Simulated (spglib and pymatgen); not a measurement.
# NaVCdO4: a form to analyse

```
CELL_PARAMETERS angstrom
      2.91251    -4.57241     0.00000
      2.91251     4.57241     0.00000
      0.00000     0.00000     7.03359
ATOMIC_POSITIONS crystal
  Na 0.31818 0.68182 0.25000
  Na 0.68182 0.31818 0.75000
  V  0.35050 0.64950 0.75000
  V  0.64950 0.35050 0.25000
  Cd 0.00000 0.00000 0.50000
  Cd 0.00000 0.00000 0.00000
  O  0.77853 0.70609 0.25000
  O  0.22147 0.29391 0.75000
  O  0.70609 0.77853 0.75000
  O  0.29391 0.22147 0.25000
  O  0.24257 0.75743 0.55482
  O  0.75743 0.24257 0.44518
  O  0.75743 0.24257 0.05482
  O  0.24257 0.75743 0.94518
```

Task: Reduce this cell to its standard setting and name the space group.

Result: Orthorhombic, point group mmm, Pearson symbol oS28; the primitive cell holds 14 atoms. Sites, in one of the equivalent choices of origin:

Space group Cmcm (No. 63); a = 5.8250 Å, b = 9.1448 Å, c = 7.0336 Å, α = β = γ = 90.00°

```
atom  site  symmetry       x       y       z
----  ----  --------  ------  ------  ------
Na      4c       m2m  0.0000  0.6818  0.2500
V       4c       m2m  0.0000  0.3505  0.2500
Cd      4a     2/m..  0.0000  0.0000  0.0000
O       8g       ..m  0.2423  0.4638  0.2500
O       8f       m..  0.0000  0.2426  0.0548
```

Structure: Materials Project mp-19449, relaxed with DFT. Worked out with spglib and pymatgen to 0.01 Å.
